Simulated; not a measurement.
# The g tensor of CrCdF6, calculated

Wanted: g, the zero-field splitting and the hyperfine couplings of CrCdF6.

Method: DFT, PBE+U, plane-wave PAW, PAW set soft_2, collinear spin, scalar-relativistic.

## Step 1: The starting structure

Symmetry: R-3, No. 148, trigonal system. Conventional cell: a = 5.140 Å, b = 5.140 Å, c = 14.075 Å, α = 90.00°, β = 90.00°, γ = 120.00°. Nearest to Cd lie 6 F at 2.23 Å. Nearest to Cr lie 6 F at 1.85 Å. Nearest to F lie 1 Cr at 1.85 Å and 1 Cd at 2.23 Å. Farther neighbours and most contacts between anions are not listed.

As a file:

```cif
data_structure
_symmetry_space_group_name_H-M 'P 1'
_symmetry_Int_Tables_number 1
_cell_length_a 5.5514
_cell_length_b 5.5514
_cell_length_c 5.5514
_cell_angle_alpha 55.155
_cell_angle_beta 55.155
_cell_angle_gamma 55.155
_cell_volume 107.35
loop_
_atom_site_label
_atom_site_type_symbol
_atom_site_fract_x
_atom_site_fract_y
_atom_site_fract_z
_atom_site_occupancy
Cd1 Cd 0.50000 0.50000 0.50000 1
Cr2 Cr 0.00000 0.00000 0.00000 1
F3 F 0.37000 0.07500 0.78000 1
F4 F 0.07500 0.78000 0.37000 1
F5 F 0.78000 0.37000 0.07500 1
F6 F 0.63000 0.92500 0.22000 1
F7 F 0.92500 0.22000 0.63000 1
F8 F 0.22000 0.63000 0.92500 1
```

The structure is an entry of the Crystallography Open Database.

The primitive cell that is run holds one Cr ion, whose images are parallel to it.

## Step 2: Ground state and spin-orbit pass

One collinear run gives the spin density, also at the nuclei; a second pass then couples the two spin channels by spin-orbit coupling for several directions of the moment, which gives orbital moments and direction energies. U = 3.5 eV on Cr is meant to offset the tendency of semilocal functionals to spread the spin.

Input file input.yaml:

```yaml
crystal:
  lattice:
    - [2.57, 1.4837901918, 4.6916666667]
    - [-2.57, 1.4837901918, 4.6916666667]
    - [0.0, -2.9675803836, 4.6916666667]
  atoms:
    - { symbol: Cd, position: [0.5, 0.5, 0.5] }
    - { symbol: Cr, position: [0.0, 0.0, 0.0], spin: 2.0 }
    - { symbol: F, position: [0.37, 0.075, 0.78] }
    - { symbol: F, position: [0.075, 0.78, 0.37] }
    - { symbol: F, position: [0.78, 0.37, 0.075] }
    - { symbol: F, position: [0.63, 0.925, 0.22] }
    - { symbol: F, position: [0.925, 0.22, 0.63] }
    - { symbol: F, position: [0.22, 0.63, 0.925] }
magnetization:
  spin_polarized: true
kpoints:
  mp_grid: { grid: [4, 4, 4] }
scf:
  lower_state_search: "off"
  occupations: { method: fermi_dirac, width: 0.01 }
hamiltonian:
  xc: pbe
  hubbard: [{ species: Cr, l: d, u_eff: 3.5 }]
output:
  efg: { contact_densities: true, quadrupole_moments_barn: { Cr: -0.15 } }
  forces: true
  eigenstates:
    nscf_kmesh: { grid: [4, 4, 4] }
    top_band: c56
    magnetocrystalline_anisotropy:
      directions:
# [... lines on directions and stored grids left out ...]
```

Launch:

```console
dft run input.yaml --threads 2 --pin off --max-ram 5120MiB --backend cpu --events-out ev --progress --plain --runs-dir out
```

Numbers of over 12 decimals in the logs are rounded to 6 here.

What it wrote:

```text
[...]
Cd: output.efg is read without spin–orbit coupling, which moves field gradients at and beside such atoms by some per cent and up to a factor of two; PAW files take it under magnetization.noncollinear and magnetization.spin_orbit
Engine: dft, x86_64-unknown-linux-gnu
Pseudopotentials: kind: paw
Pseudopotential: Cd, paw, valence charge 20, recommended cutoff 420 eV (normal), Cd.paw
Pseudopotential: Cr, paw, valence charge 14, recommended cutoff 420 eV (normal), Cr.paw
Pseudopotential: F, paw, valence charge 7, recommended cutoff 420 eV (normal), F.paw
Functional definition: PBE
  parameter kappa = 0.804
  parameter beta = 0.066725
  exchange = pbe_x(kappa = kappa, mu = beta*pi^2/3)
  correlation = pbe_c(beta = beta)
Crystal: 8 atoms, lattice volume = 107.346 Å³
Basis set: ecut = 420 eV, 2109 PW (Γ), exchange–correlation on 80×80×80 points (8 copies of the dense FFT grid, shifted against one another)
Bands: 47, of which v1, the nominal top of the filled ones, is band 38 counted from 1 (37 counted from 0)
Symmetry: 6 space group operations
Space group: R-3 (ITA 148), of the structure as read, at distance tolerance 4.8e-5 Å
Magnetic group: BNS 148.17 (UNI 1247), of the structure as read, at distance tolerance 4.8e-5 Å
k-points: 14 of 64
Non-local potential: Cd, projectors of the file, l = 0: 3, l = 1: 2, l = 2: 2, l = 3: 1
Non-local potential: Cr, projectors of the file, l = 0: 3, l = 1: 2, l = 2: 3, l = 3: 1
Non-local potential: F, projectors of the file, l = 0: 2, l = 1: 2, l = 2: 1
PAW form: soft (Blöchl's): semilocal exchange-correlation on the pseudo side does not see the compensation charge
PAW one-centre angular grid: Cd, 590 points (default); XC on 64 Gauss nodes
PAW one-centre angular grid: Cr, 590 points (default); XC on 64 Gauss nodes
PAW one-centre angular grid: F, 110 points (default); XC on 64 Gauss nodes
Initial density: superposition of atomic densities (chi_scale 0.1, normalization cell, long waves kept (reshape's long-wave potential 0.12 eV rms))
Starting moments: Σ|m| = 2 μB on 1 of 8 sites
Initial wavefunctions: pseudopotential atomic-orbital guess
Functional: x = pbe(κ = 0.804, μ = 0.219515), c = pbe(β = 0.066725)
SCF iter   1: F=—  HF=-16488.978910 eV  |F-HF|=—  |Δ(HF+E_count)|=         —  Δρ=9.11e-2 (↑9.11e-2 ↓7.62e-2)  dr2=2.64e1  dr2_m=2.88e-1  M=2.000 μB ∫|m|=2.672 μB  β_m=1.00  ethr=3.10e-3  ⟨swp⟩=6.0  Hψ=5030  notcnv=0
preconditioner: auto → Kerker (q_TF=auto, 2.576 Å⁻¹)  [metal: Δε(μ)=0.020 eV  Ē_g=14.149 eV  σ=0.010 eV  W_gap=0.42  n_scr=26 (ndim 8)  ℏωp=27.8 eV  f_vac=0.135  D(μ)=5.43/eV (n_scr^D=58)]
spin=Collinear: Kerker preconditioning applied to the charge; magnetization (m = ρ↑ − ρ↓) channel mixes plain (no charge-response kernel on spin).
SCF iter   2: F=—  HF=-16484.174613 eV  |F-HF|=—  |Δ(HF+E_count)|=    4.80e0  Δρ=4.44e-2 (↑4.44e-2 ↓4.00e-2)  dr2=9.05e0  dr2_m=7.13e-2  M=2.000 μB ∫|m|=2.552 μB  β_m=0.30  ethr=3.10e-3  ⟨swp⟩=3.0  Hψ=2954  notcnv=0  defer=60
preconditioner: auto → Resta (q_TF=auto, 2.576 Å⁻¹)  ε∞=4.6  [insulator: Δε(μ)=0.057 eV  Ē_g=14.695 eV  σ=0.010 eV  W_gap=0.89  n_scr=26 (ndim 8)  ℏωp=27.8 eV  f_vac=0.133  D(μ)=2.13/eV (n_scr^D=14)  ε∞_Penn≈4.6]
spin=Collinear: Resta preconditioning applied to the charge; magnetization (m = ρ↑ − ρ↓) channel mixes plain (no charge-response kernel on spin).
SCF iter   3: F=—  HF=-16482.370420 eV  |F-HF|=—  |Δ(HF+E_count)|=    1.80e0  Δρ=2.37e-2 (↑2.37e-2 ↓2.02e-2)  dr2=2.73e0  dr2_m=4.40e-2  M=2.000 μB ∫|m|=2.583 μB  β_m=1.00  ethr=3.10e-3  ⟨swp⟩=3.0  Hψ=2745  notcnv=0  defer=62
SCF iter   4: F=—  HF=-16481.786989 eV  |F-HF|=—  |Δ(HF+E_count)|=   5.83e-1  Δρ=1.19e-2 (↑1.19e-2 ↓1.14e-2)  dr2=4.24e-1  dr2_m=1.57e-3  M=2.000 μB ∫|m|=2.546 μB  β_m=0.30  ethr=3.10e-3  ⟨swp⟩=2.8  Hψ=2440  notcnv=0  defer=77
SCF iter   5: F=—  HF=-16481.777948 eV  |F-HF|=—  |Δ(HF+E_count)|=   9.04e-3  Δρ=7.36e-3 (↑7.36e-3 ↓3.31e-3)  dr2=1.28e-1  dr2_m=7.71e-3  M=2.000 μB ∫|m|=2.457 μB  β_m=0.30  ethr=5.58e-4  ⟨swp⟩=2.5  Hψ=2619  notcnv=0  defer=77
SCF iter   6: F=—  HF=-16481.838200 eV  |F-HF|=—  |Δ(HF+E_count)|=   6.03e-2  Δρ=3.55e-3 (↑2.64e-3 ↓3.55e-3)  dr2=1.45e-2  dr2_m=3.47e-3  M=2.000 μB ∫|m|=2.446 μB  β_m=1.00  ethr=1.68e-4  ⟨swp⟩=2.5  Hψ=2625  notcnv=0  defer=104
SCF iter   7: F=—  HF=-16481.883262 eV  |F-HF|=—  |Δ(HF+E_count)|=   4.51e-2  Δρ=1.44e-3 (↑9.94e-4 ↓1.44e-3)  dr2=2.53e-3  dr2_m=5.78e-4  M=2.000 μB ∫|m|=2.403 μB  β_m=0.30  ethr=1.90e-5  ⟨swp⟩=2.0  Hψ=2424  notcnv=0  defer=104
SCF iter   8: F=—  HF=-16481.907223 eV  |F-HF|=—  |Δ(HF+E_count)|=   2.40e-2  Δρ=1.92e-3 (↑1.92e-3 ↓7.35e-4)  dr2=2.42e-3  dr2_m=1.47e-3  M=2.000 μB ∫|m|=2.373 μB  β_m=0.30  ethr=3.33e-6  ⟨swp⟩=2.0  Hψ=2270  notcnv=0  defer=104
Mixer restart at iter 8: flushing history
spin-set hold released at iteration 8 (site moments contracting): the magnetisation degrees of freedom join the quasi-Newton model from the next iteration; the mixer history was flushed
SCF iter   9: F=—  HF=-16481.920542 eV  |F-HF|=—  |Δ(HF+E_count)|=   1.33e-2  Δρ=1.71e-3 (↑1.71e-3 ↓9.65e-4)  dr2=1.18e-3  dr2_m=1.61e-3  M=2.000 μB ∫|m|=2.352 μB  β_m=0.65  ethr=3.18e-6  ⟨swp⟩=2.0  Hψ=1882  notcnv=0  defer=104
SCF iter  10: F=—  HF=-16481.939456 eV  |F-HF|=—  |Δ(HF+E_count)|=   1.89e-2  Δρ=1.49e-3 (↑1.49e-3 ↓5.32e-4)  dr2=1.21e-3  dr2_m=9.70e-4  M=2.000 μB ∫|m|=2.275 μB  β_m=0.82  ethr=1.55e-6  ⟨swp⟩=3.0  Hψ=2435  notcnv=0  defer=104
SCF iter  11: F=—  HF=-16481.940860 eV  |F-HF|=—  |Δ(HF+E_count)|=   1.40e-3  Δρ=1.27e-3 (↑8.20e-4 ↓1.27e-3)  dr2=4.42e-3  dr2_m=7.18e-5  M=2.000 μB ∫|m|=2.257 μB  β_m=0.72  ethr=1.55e-6  ⟨swp⟩=2.5  Hψ=2597  notcnv=0  defer=104
SCF iter  12: F=—  HF=-16481.940408 eV  |F-HF|=—  |Δ(HF+E_count)|=   4.52e-4  Δρ=5.63e-4 (↑3.05e-4 ↓5.63e-4)  dr2=6.40e-4  dr2_m=1.99e-5  M=2.000 μB ∫|m|=2.249 μB  β_m=0.74  ethr=1.55e-6  ⟨swp⟩=2.0  Hψ=2267  notcnv=0  defer=104
SCF iter  13: F=—  HF=-16481.940329 eV  |F-HF|=—  |Δ(HF+E_count)|=   7.97e-5  Δρ=8.26e-5 (↑5.35e-5 ↓8.26e-5)  dr2=1.73e-5  dr2_m=1.07e-6  M=2.000 μB ∫|m|=2.244 μB  β_m=0.70  ethr=8.41e-7  ⟨swp⟩=2.5  Hψ=1816  notcnv=0  defer=104
SCF iter  14: F=—  HF=-16481.940321 eV  |F-HF|=—  |Δ(HF+E_count)|=   7.47e-6  Δρ=1.28e-5 (↑1.28e-5 ↓1.16e-5)  dr2=1.67e-7  dr2_m=7.80e-8  M=2.000 μB ∫|m|=2.243 μB  β_m=0.85  ethr=2.28e-8  ⟨swp⟩=2.0  Hψ=1730  notcnv=0  defer=104
SCF iter  15: F=-16481.940321 eV  HF=-16481.940321 eV  |F-HF|=2.14e-8  |Δ(HF+E_count)|=   2.08e-7  Δρ=5.19e-6 (↑5.19e-6 ↓3.47e-6)  dr2=3.97e-8  dr2_m=5.17e-9  M=2.000 μB ∫|m|=2.243 μB  ethr=1.32e-10  ⟨swp⟩=14.8  Hψ=8746  notcnv=0
SCF 1 converged in 15 iterations: F = -16481.940321 eV  dr2 = 3.97e-8
  greatest PAW one-centre occupation: 1.000 electrons in one spin orbital (limit 2), on the Cd atom at site 0 (counted from 0), in its partial waves of l = 1
NSCF: frozen V_eff on 14 k-points
Magnetocrystalline anisotropy: 0 of 14 k-points coupled
Magnetocrystalline anisotropy: 14 of 14 k-points coupled
SCF converged after 15 iterations
Magnetization: 2.0000 μB (39.0000 up, 37.0000 down)
Absolute magnetization: 2.2540 μB (∫|ρ↑−ρ↓|, with the PAW one-centre terms)
Spin contamination: 0.0302 ħ² per cell (⟨S²⟩ above its minimum at these occupations)
Per-site moments (μB) at R_I (Å): [(1.7563889774306867e-5, 0.920213), (1.670576, 0.762122), (-0.00653604, 0.762122), (-0.00653604, 0.762122), (-0.00653604, 0.762122), (-0.00653604, 0.762122), (-0.00653604, 0.762122), (-0.00653604, 0.762122)]
Free energy (F): -16481.940321 eV
Harris-Foulkes:  -16481.940321 eV  (|F-HF|=2.14e-8)
Internal energy: -16481.940321 eV  (E = F + TS)
E sigma→0 (E₀):  -16481.940321 eV
Fermi energy:    3.757919 eV
[...]
--- Forces (eV/Å), atoms counted from 1 ---
  atom   1  Cd     0.00000000     0.00000000    -0.00000000
  atom   2  Cr     0.00000000    -0.00000000    -0.00000000
  atom   3  F     -0.01005968    -0.18108160     0.00167856
  atom   4  F     -0.15179143     0.09925274     0.00167856
  atom   5  F      0.16185111     0.08182886     0.00167856
  atom   6  F      0.01005968     0.18108160    -0.00167856
  atom   7  F      0.15179143    -0.09925274    -0.00167856
  atom   8  F     -0.16185111    -0.08182886    -0.00167856
  max |Σ_I F_I| component: 2.78e-17 eV/Å
--- PAW observables at the nuclei: V_zz in 10²¹ V/m², potentials from the cell's mean, atoms counted from 1 ---
  atom   1  Cd V_zz =    -0.930236   η = 0.0000   by run symmetry: allowed
            electrostatic potential = -7702.216107 V   contact ρ = 1035826.806538 e/Å³   contact ρ_s (e/Å³): all electrons +0.808381, valence +0.798468
  atom   2  Cr V_zz =   +11.107490   η = 0.0000   by run symmetry: allowed   C_q = -40.2867 MHz
            electrostatic potential = -2850.420834 V   contact ρ = 76331.990779 e/Å³   contact ρ_s (e/Å³): all electrons -1.845668, valence +2.181433
[...]
atom   5  F  V_zz =   +12.039736   η = 0.1534   by run symmetry: allowed
            electrostatic potential = -736.177486 V   contact ρ = 3128.039445 e/Å³   contact ρ_s (e/Å³): all electrons +0.019383, valence +0.010515
  atom   6  F  V_zz =   +12.039736   η = 0.1534   by run symmetry: allowed
            electrostatic potential = -736.177486 V   contact ρ = 3128.039445 e/Å³   contact ρ_s (e/Å³): all electrons +0.019383, valence +0.010515
  atom   7  F  V_zz =   +12.039736   η = 0.1534   by run symmetry: allowed
            electrostatic potential = -736.177486 V   contact ρ = 3128.039445 e/Å³   contact ρ_s (e/Å³): all electrons +0.019383, valence +0.010515
  atom   8  F  V_zz =   +12.039736   η = 0.1534   by run symmetry: allowed
            electrostatic potential = -736.177486 V   contact ρ = 3128.039445 e/Å³   contact ρ_s (e/Å³): all electrons +0.019383, valence +0.010515
--- Band table (eV; the first three rows and the last of 28) ---
[...]
Occupation matrices written to <dir>
```

Run time: 57 s. Hardware: 2 threads of Intel Xeon Platinum 8488C (Sapphire Rapids), shared host; peak memory 0.65 GiB.

The cell carries 2.00 μB, S = 1 on each ion. Cr (atom 2) has 6 F at 1.85 Å round it and 1.67 μB in its sphere.

The spin-orbit pass, by direction of the magnetisation (its table summed over the atoms):

| direction | energy (meV) | orbital moment (μB) | on atom 2 (μB) |
| --- | --- | --- | --- |
| [1 0 0] | 0.0000 | -0.1325 | -0.1233 |
| [0 1 0] | 0.0000 | -0.1325 | -0.1233 |
| [0 0 1] | 0.8844 | -0.0274 | -0.0314 |
| [1 1 0] | 0.0000 | -0.1325 | -0.1233 |
| [1 0 1] | 0.4375 | -0.0801 | -0.0775 |
| [0 1 1] | 0.4377 | -0.0801 | -0.0775 |
| [1 1 1] | 0.2908 | -0.0977 | -0.0928 |

With g(n) = 2.0023 + L(n)/S, L and S summed over the cell's ions (S = 1), fitted to a symmetric tensor and averaged over the point group, the principal values are:

| g | axis x | axis y | axis z |
| --- | --- | --- | --- |
| 1.8698 | 0.00 | 1.00 | 0.00 |
| 1.8698 | 1.00 | 0.00 | 0.00 |
| 1.9749 | 0.00 | 0.00 | 1.00 |

The direction energies per ion, fitted to a tensor and divided by S(S − 1/2), give D = +14.3 cm⁻¹ (+428 GHz).

Isotropic hyperfine couplings from the spin density at the nuclei:

| atom | nucleus | atoms with this value | A_iso (MHz) |
| --- | --- | --- | --- |
| 1 | ¹¹³Cd | 1 | -59.6 |
| 2 | ⁵³Cr | 1 | 34.6 |
| 3 | ¹⁹F | 6 | 6.0 |

The ion's own value rests on core polarisation and comes out too small in this program at this level.

## Step 3: The ladder

No level is known beforehand to be right for these quantities, so the functional, U and numerical settings are varied. All functionals run on PAW datasets made for PBE.

Times are on 2 threads of Intel Xeon Platinum 8488C (Sapphire Rapids), shared host.

| run | mesh | time | moment (μB) | g₁ | g₂ | g₃ | D (MHz) | A_iso ⁵³Cr (MHz) | A_iso ¹¹³Cd (MHz) |
| --- | --- | --- | --- | --- | --- | --- | --- | --- | --- |
| PBE+U Cr 3.5 eV | 4×4×4 | 57 s | 2.00 | 1.8698 | 1.8698 | 1.9749 | 4.3e5 | 34.6 | -59.6 |
| PBE | 4×4×4 | 51 s | 2.00 | 1.8606 | 1.8606 | 1.9736 | 4.9e5 | 33.9 | -87.2 |
| PBE+U Cr 5 eV | 4×4×4 | 56 s | 2.00 | 1.8682 | 1.8682 | 1.9750 | 4.4e5 | 34.9 | -53.7 |
| PBE+U Cr 3.5 eV, cutoff 350 eV | 4×4×4 | 53 s | 2.00 | 1.8701 | 1.8701 | 1.9752 | 4.3e5 | 34.6 | -59.4 |
| PBEsol+U Cr 3.5 eV | 4×4×4 | 51 s | 2.00 | 1.7531 | 1.7531 | 1.9736 | 8.7e5 | 34.7 | -66.3 |

## Step 4: What goes wrong with a bad setting

One setting is now spoilt on purpose, to see whether the program objects and how far the results move.

input.yaml, as its differences from that of step 2:

```diff
@@ -17,3 +17,3 @@
 kpoints:
-  mp_grid: { grid: [4, 4, 4] }
+  mp_grid: { grid: [1, 1, 1] }
 scf:
@@ -28,3 +28,3 @@
   eigenstates:
-    nscf_kmesh: { grid: [4, 4, 4] }
+    nscf_kmesh: { grid: [1, 1, 1] }
     top_band: c56
```

What it wrote:

```text
[...]
Cd: output.efg is read without spin–orbit coupling, which moves field gradients at and beside such atoms by some per cent and up to a factor of two; PAW files take it under magnetization.noncollinear and magnetization.spin_orbit
Engine: dft, x86_64-unknown-linux-gnu
Pseudopotentials: kind: paw
Pseudopotential: Cd, paw, valence charge 20, recommended cutoff 420 eV (normal), Cd.paw
Pseudopotential: Cr, paw, valence charge 14, recommended cutoff 420 eV (normal), Cr.paw
Pseudopotential: F, paw, valence charge 7, recommended cutoff 420 eV (normal), F.paw
Functional definition: PBE
  parameter kappa = 0.804
  parameter beta = 0.066725
  exchange = pbe_x(kappa = kappa, mu = beta*pi^2/3)
  correlation = pbe_c(beta = beta)
Crystal: 8 atoms, lattice volume = 107.346 Å³
Basis set: ecut = 420 eV, 2109 PW (Γ), exchange–correlation on 80×80×80 points (8 copies of the dense FFT grid, shifted against one another)
[...]
atom   1  Cd V_zz =    -1.165259   η = 0.0000   by run symmetry: allowed
            electrostatic potential = -7701.819245 V   contact ρ = 1035828.538704 e/Å³   contact ρ_s (e/Å³): all electrons +0.668177, valence +0.586898
  atom   2  Cr V_zz =    -4.567735   η = 0.0000   by run symmetry: allowed   C_q = +16.5671 MHz
            electrostatic potential = -2851.118397 V   contact ρ = 76328.211842 e/Å³   contact ρ_s (e/Å³): all electrons -2.146451, valence +2.280721
[...]
atom   8  F  V_zz =   +12.637415   η = 0.6584   by run symmetry: allowed
            electrostatic potential = -736.231146 V   contact ρ = 3127.391896 e/Å³   contact ρ_s (e/Å³): all electrons -0.021149, valence -0.083364
--- Band table (eV) ---
[...]
Occupation matrices written to <dir>
Error: eigenstates: no magnetocrystalline anisotropy is made: a magnetisation across the run's, or on a Hubbard shell a current within its spins, of those that the spin–orbit coupling raises, lowers the energy: the state is no minimum against it. The table stands
[key lines of the parts left out:]
SCF converged after 20 iterations
Magnetization: 2.0000 μB (39.0000 up, 37.0000 down)
Free energy (F): -16481.318119 eV
Fermi energy:    3.876648 eV
```

Wall time 42 s (2 threads); peak memory 0.5 GiB.

The run ended with the error above. The fault: one k-point doesn't sample this cell. The fix: use a mesh as dense as in the main run.

## Step 5: Summary of results

* spin: S = 1 on Cr (as for Cr⁴⁺ d²), 6 F at 1.85 Å
* g: ⊥ 1.8698, ∥ 1.9749
* D: +14.3 cm⁻¹ (+428 GHz)
* A_iso on Cd, atom 1: -59.6 MHz (¹¹³Cd), unsettled: -87.2 to -53.7 over the runs
* A_iso on Cr, atom 2: 34.6 MHz (⁵³Cr)
* A_iso on F, atom 3: 6.0 MHz (¹⁹F), unsettled: 2.1 to 14.6 over the runs

In words: As a paramagnet of local spins, CrCdF6 has S = 1 on each ion and g = ⊥ 1.8698, ∥ 1.9749, with D = +14.3 cm⁻¹ (+428 GHz) (PBE+U Cr 3.5 eV); the run puts the contact coupling on Cr at 35 MHz. The shift is negative: in a shell less than half full the orbital moment opposes the spin. D > 0: the spin prefers the plane across the main axis. The mean g shift is -0.104 at U = 0 eV, -0.097 at U = 3.5 eV and -0.098 at U = 5 eV. The run with cutoff 350 eV moves g by 0.0003. Over the levels the principal g values move by up to 0.1166. Over the levels whose D holds up it spans +14.3 cm⁻¹ (+428 GHz) to +29.1 cm⁻¹ (+873 GHz). Orbital moments are counted in the atomic spheres alone. The contact coupling of a d ion comes from core polarisation, which the runs underestimate, at times by more than half, by the functional and perhaps by the program's treatment of the core; the orbital part of the hyperfine coupling isn't included. This ion's orbital ground state is degenerate or nearly so in a regular site, where one determinant with spin-orbit coupling in second variation is unsure and g hangs on the level. The parallel pattern is a device, not a claim about the crystal's order. In it the couplings also hold the fields sent by neighbouring ions, which cancel in part in other patterns, so they aren't those of a dilute ion. In a concentrated magnet the direction energies also hold anisotropic exchange.

Not shown: 1 run that was refused.

[Logs are printed without paths, hosts, clocks, repeated set-up lines and the standing remarks that a program may print on its own settings, such as how far it seeks lower states.]

[Hosts, paths, dates, database ids (printed as entryN), source tags and the programs' standing remarks are cut or masked in the printed files.]

[A later check with an all-electron program, on Mn²⁺ in one crystal, gave about the same coupling, so for Mn the shortfall against experiment is probably not the program's treatment of the core; other ions were not checked so.]
